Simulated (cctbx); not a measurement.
# Symmetry from intensities

Cell: a = 12.3920 Å, b = 5.4020 Å, c = 15.9370 Å, α = 90.00°, β = 127.73°, γ = 90.00°. Expected content of the cell: I4 Br8 N8 C16 H20.

The data are simulated with cctbx, not measured: Ag Kα, λ = 0.56087 Å, to d = 0.7 Å, 80 % of the full sphere, strongest reflection 40000 counts, noise from counting, a 3 % proportional error and a noise floor of 4 counts (s.d.); no absorption, some extinction.

A first pass over the reflections prints:

```text
8260 reflections to d = 0.700 A
centring   violations  <I/sigma> of those
    A       3038 of  4150     13.6
    B       3239 of  4127     15.0
    C       3291 of  4137     15.1
    I       3324 of  4146     15.1
    R       4364 of  5479     15.2
    F       4784 of  6207     14.5
Laue class    unique    Rint  (classes that these axes allow; Friedel mates merged)
P -1             4945   0.022
P 1 2/m 1        2803   0.026
space group    extra absences  I>4sigma  <I/sigma>
P 1 2 1                 0          0         -  acentric
P 1 21 1                8          0      -0.6  acentric
P 1 m 1                 0          0         -  acentric
P 1 c 1               390          0       0.0  acentric
P 1 2/m 1               0          0         -  centric
P 1 21/m 1              8          0      -0.6  centric
P 1 2/c 1             390          0       0.0  centric
P 1 21/c 1            398          0       0.0  centric
Wilson B = 0.88 A^2   <|E^2-1|> = 0.953 (0.968 centric, 0.736 acentric)   E^2>4: 3.0 %
shell (A)         n   <I/sigma>
12.61 - 1.40    376     27.4
 1.40 - 1.11    359     26.6
 1.11 - 0.97    351     26.0
 0.97 - 0.88    338     22.2
 0.88 - 0.82    353     22.0
 0.82 - 0.77    331     20.7
 0.77 - 0.73    353     21.0
 0.73 - 0.70    342     18.5
```

Q: Read the symmetry from these tables.

Every centring test has many violations, so the lattice is primitive.

Rint stays low (0.022 to 0.026) up to P 1 2/m 1, the highest class in these axes.

8 settings pass the absence test. The most absences obeyed, 398, belong to P 1 21/c 1 alone.

⟨|E²−1|⟩ = 0.953 leans to a centrosymmetric structure. The Wilson B of 0.88 Å² means U ≈ 0.0111 Å².

The true group is P2_1/c (no. 14), Laue class 2/m, centrosymmetric. The tables fix it.

This is a model crystal, built by substitution and not relaxed, with assumed displacement parameters.

Run time: 0.24 s on 1 thread of Arm Neoverse V2, shared host (cctbx, space-group search, H5C4IBr2N2).

[Logs are printed without paths, hosts, clocks, repeated set-up lines and the standing remarks that a program may print on its own settings, such as how far it seeks lower states.]
